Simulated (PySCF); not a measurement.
H4Si2, charge +2, triplet, at a GFN2-xTB geometry of the parent state (a state made from the parent by changing its charge; the spin is typed, not shown lowest); PySCF with BLYP/6-31G**.

Here is a job for PySCF.
```python
from pyscf import gto, scf, dft

mol = gto.Mole()
mol.atom = '''
    Si   -1.098179   -0.021639   -0.298193
    Si    1.097829    0.026866    0.299055
    H    -1.946044    1.007268    0.307748
    H    -1.781573   -1.311879   -0.202192
    H     1.940630   -1.064854   -0.189617
    H     1.791886    1.296283    0.071996
'''
mol.basis = '6-31g**'
mol.charge = 2
mol.spin = 2
mol.verbose = 4
mol.build()

mf = dft.ROKS(mol)
mf.xc = 'blyp'
mf.kernel()
```

It wrote (shortened):

```
PySCF version 2.14.0

[INPUT] verbose = 4
[INPUT] num. atoms = 6
[INPUT] num. electrons = 30
[INPUT] charge = 2
[INPUT] spin (= nelec alpha-beta = 2S) = 2
[INPUT] symmetry False subgroup None
[INPUT] Mole.unit = angstrom
[INPUT] Symbol           X                Y                Z      unit          X                Y                Z       unit  Magmom
[...]
nuclear repulsion = 76.0173328072072
number of shells = 28
number of NR pGTOs = 130
number of NR cGTOs = 56
basis = 6-31g**
ecp = {}

******** <class 'pyscf.dft.roks.ROKS'> ********
method = ROKS
initial guess = minao
damping factor = 0
level_shift factor = 0
DIIS = <class 'pyscf.scf.diis.CDIIS'>
diis_start_cycle = 1
diis_space = 8
diis_damp = 0
SCF conv_tol = 1e-09
SCF conv_tol_grad = None
SCF max_cycles = 50
direct_scf = True
direct_scf_tol = 1e-13
num. doubly occ = 14  num. singly occ = 2
XC library pyscf.dft.libxc version 7.1.2
    S. Lehtola, C. Steigemann, M. J. T. Oliveira, and M. A. L. Marques,  SoftwareX 7, 1–5 (2018)
XC functionals = blyp
    A. D. Becke,  Phys. Rev. A 38, 3098 (1988)
    C. Lee, W. Yang, and R. G. Parr,  Phys. Rev. B 37, 785 (1988)
    B. Miehlich, A. Savin, H. Stoll, and H. Preuss,  Chem. Phys. Lett. 157, 200 (1989)
radial grids:
    Treutler-Ahlrichs [JCP 102, 346 (1995); DOI:10.1063/1.469408] (M4) radial grids

becke partition: Becke, JCP 88, 2547 (1988); DOI:10.1063/1.454033
pruning grids: <function nwchem_prune>
grids dens level: 3
symmetrized grids: False
atomic radii adjust function: <function treutler_atomic_radii_adjust>
small_rho_cutoff = 0
Set gradient conv threshold to 3.16228e-05
tot grids = 77592
init E= -581.133282458421
[...]
cycle= 1 E= -580.257944383569  delta_E= 0.875  |g|= 0.365  |ddm|= 1.47
[...]
cycle= 2 E= -580.195208830767  delta_E= 0.0627  |g|= 0.512  |ddm|=  1.3
[...]
cycle= 3 E= -580.33588855973  delta_E= -0.141  |g|= 0.0745  |ddm|= 1.02
[...]
cycle= 4 E= -580.320970806483  delta_E= 0.0149  |g|= 0.147  |ddm|= 0.848
[...]
cycle= 5 E= -580.336608262262  delta_E= -0.0156  |g|= 0.0651  |ddm|= 0.842
[...]
cycle= 6 E= -580.3371724504  delta_E= -0.000564  |g|= 0.056  |ddm|= 0.0349
[...]
cycle= 7 E= -580.323220753876  delta_E= 0.014  |g|= 0.116  |ddm|= 0.64
[...]
cycle= 8 E= -580.324685076488  delta_E= -0.00146  |g|= 0.116  |ddm|= 0.648
[...]
cycle= 9 E= -580.32377031605  delta_E= 0.000915  |g|= 0.111  |ddm|= 0.245
[...]
cycle= 10 E= -580.326619394372  delta_E= -0.00285  |g|= 0.103  |ddm|= 0.375
[...]
cycle= 11 E= -580.335211973176  delta_E= -0.00859  |g|= 0.0654  |ddm|= 0.31
[...]
cycle= 12 E= -580.331265829966  delta_E= 0.00395  |g|= 0.0867  |ddm|= 0.143
[...]
cycle= 13 E= -580.325409041337  delta_E= 0.00586  |g|= 0.113  |ddm|= 0.724
[...]
cycle= 14 E= -580.324513562594  delta_E= 0.000895  |g|= 0.111  |ddm|= 0.645
[...]
cycle= 15 E= -580.323787787503  delta_E= 0.000726  |g|= 0.111  |ddm|= 0.824
[...]
cycle= 16 E= -580.332659539906  delta_E= -0.00887  |g|= 0.0796  |ddm|= 0.421
[...]
cycle= 17 E= -580.332370586986  delta_E= 0.000289  |g|= 0.0809  |ddm|= 0.0108
[...]
cycle= 18 E= -580.328927820785  delta_E= 0.00344  |g|= 0.0957  |ddm|= 0.119
[...]
cycle= 19 E= -580.324536931425  delta_E= 0.00439  |g|= 0.109  |ddm|= 0.222
[...]
cycle= 20 E= -580.327202101727  delta_E= -0.00267  |g|= 0.103  |ddm|= 0.183
[...]
cycle= 21 E= -580.335128947061  delta_E= -0.00793  |g|= 0.0672  |ddm|= 0.272
[...]
cycle= 22 E= -580.33413325329  delta_E= 0.000996  |g|= 0.0713  |ddm|= 0.0499
[...]
cycle= 23 E= -580.322688654895  delta_E= 0.0114  |g|= 0.13  |ddm|= 0.705
[...]
cycle= 24 E= -580.322740329543  delta_E= -5.17e-05  |g|= 0.133  |ddm|= 0.101
[...]
cycle= 25 E= -580.333595164618  delta_E= -0.0109  |g|= 0.068  |ddm|= 0.733
[...]
cycle= 26 E= -580.324874276103  delta_E= 0.00872  |g|= 0.116  |ddm|= 0.709
[...]
cycle= 27 E= -580.322213159847  delta_E= 0.00266  |g|= 0.122  |ddm|= 0.385
[...]
cycle= 28 E= -580.323184431229  delta_E= -0.000971  |g|= 0.12  |ddm|= 0.141
[...]
cycle= 29 E= -580.323468802142  delta_E= -0.000284  |g|= 0.118  |ddm|= 0.432
[...]
cycle= 30 E= -580.323350430246  delta_E= 0.000118  |g|= 0.117  |ddm|= 0.384
[...]
cycle= 31 E= -580.323627732432  delta_E= -0.000277  |g|= 0.116  |ddm|= 0.0205
[...]
cycle= 32 E= -580.32441515176  delta_E= -0.000787  |g|= 0.108  |ddm|= 0.0463
[...]
cycle= 33 E= -580.323409542952  delta_E= 0.00101  |g|= 0.112  |ddm|= 0.155
[...]
cycle= 34 E= -580.325097521728  delta_E= -0.00169  |g|= 0.153  |ddm|= 0.691
[...]
cycle= 35 E= -580.331072804468  delta_E= -0.00598  |g|= 0.116  |ddm|= 0.0584
[...]
cycle= 36 E= -580.322901668704  delta_E= 0.00817  |g|= 0.121  |ddm|= 0.804
[...]
cycle= 37 E= -580.33076465579  delta_E= -0.00786  |g|= 0.0959  |ddm|= 0.628
[...]
cycle= 38 E= -580.33297336514  delta_E= -0.00221  |g|= 0.086  |ddm|= 0.0748
[...]
cycle= 39 E= -580.326604907994  delta_E= 0.00637  |g|= 0.108  |ddm|= 0.206
[...]
cycle= 40 E= -580.324816358352  delta_E= 0.00179  |g|= 0.108  |ddm|= 0.187
[...]
cycle= 41 E= -580.327076311792  delta_E= -0.00226  |g|= 0.109  |ddm|= 0.804
[...]
cycle= 42 E= -580.32341040746  delta_E= 0.00367  |g|= 0.12  |ddm|= 0.542
[...]
cycle= 43 E= -580.323700499918  delta_E= -0.00029  |g|= 0.119  |ddm|= 0.465
[...]
cycle= 44 E= -580.327626842461  delta_E= -0.00393  |g|= 0.107  |ddm|= 0.127
[...]
cycle= 45 E= -580.327576738561  delta_E= 5.01e-05  |g|= 0.108  |ddm|= 0.000965
[...]
cycle= 46 E= -580.33737439344  delta_E= -0.0098  |g|= 0.0538  |ddm|= 0.406
[...]
cycle= 47 E= -580.323984197326  delta_E= 0.0134  |g|= 0.112  |ddm|= 0.591
[...]
cycle= 48 E= -580.328436768725  delta_E= -0.00445  |g|= 0.0984  |ddm|= 0.22
[...]
cycle= 49 E= -580.323410841829  delta_E= 0.00503  |g|= 0.126  |ddm|= 0.769
[...]
cycle= 50 E= -580.323095406736  delta_E= 0.000315  |g|= 0.126  |ddm|= 0.55
SCF not converged.
SCF energy = -580.323095406736
```

The run did not converge; its last values are not results.
